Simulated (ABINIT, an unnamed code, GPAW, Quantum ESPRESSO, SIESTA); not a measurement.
# Code comparison for YC₂ (P1, 3 atoms in the cell)

Self-consistent single point.

```yaml
crystal:
  lattice:
    - [-1.83685, 1.83685, 3.09306]
    - [1.83685, -1.83685, 3.09306]
    - [1.83685, 1.83685, -3.09306]
  atoms:
    - { symbol: Y, position: [0.98927, 0.00852, 0.00497] }
    - { symbol: C, position: [0.61680, 0.59278, 0.99330] }
    - { symbol: C, position: [0.39393, 0.39870, 0.00174] }
```

Shared settings, as the unnamed code writes them: kpoints.mp_grid.grid = 5 5 6; scf.occupations.method = fermi_dirac; scf.occupations.width = 0.1 eV. Potentials and cutoffs stand in the table.

| code | model | pressure (GPa) | largest force (eV/Å) | cutoff |
|---|---|---|---|---|
| SIESTA | GGA PBEsol, numerical atomic orbitals DZP, PseudoDojo PBEsol standard norm-conserving potentials (rewritten from UPF to PSML) | -2.39 | 0.685 | grid 350 Ry |
| GPAW | PBEsol, GPAW PAW datasets PBEsol (made by gpaw-setup) | – | 1.287 | 900 eV |
| Quantum ESPRESSO | PBEsol, SSSP 1.1.2 efficiency (PBE) pseudopotentials | -4.38 | 1.271 | 45 Ry |
| unnamed code | PBEsol, PAW files made with PBE | -4.64 | 1.345 | default |
| ABINIT | PBEsol, norm-conserving pseudopotentials (PseudoDojo nc-sr-04 PBEsol standard) | -4.23 | 1.226 | 41 Ha |

Size of the force on each atom (eV/Å): Sizes of forces hide their directions.

```tsv
code	Y1	C2	C3
SIESTA	0.673	0.666	0.685
GPAW	0.639	1.287	0.777
Quantum ESPRESSO	0.644	1.271	0.758
unnamed code	0.644	1.345	0.838
ABINIT	0.647	1.226	0.703
```

A dash marks a value that a program does not give, or that is left out as unsure.

The spread over the programs that give each value: pressure within 2.25 GPa; largest force within 0.660 eV/Å.

SIESTA uses small atom-centred bases, whose incompleteness enters pressures, forces and empty levels differently from a plane-wave cutoff. The unnamed code's pressure is given at a fixed set of plane waves, as the other plane-wave codes print theirs; with its correction for the finite basis it is -4.50 GPa. The pressure of GPAW is left out: its cutoff lies under the one at which its stress was checked. In the pressure, SIESTA (by 1.99) lies more than 1 GPa from the median of the plane-wave programs. In the force vectors, SIESTA (by 1.448) lies more than 0.08 eV/Å from the median of the plane-wave programs.

On the base mesh (7 7 9) the same programs gave: the unnamed code pressure -4.66 GPa; Quantum ESPRESSO pressure -4.39 GPa; ABINIT pressure -4.24 GPa; SIESTA pressure -2.39 GPa.

The starting cell comes from a database of computed structures (which also holds hypothetical and non-ambient phases and stackings), without a prior relaxation at this level. Its atoms were displaced at random from the sites of space group no. 139.

Keys are those of the unnamed code.
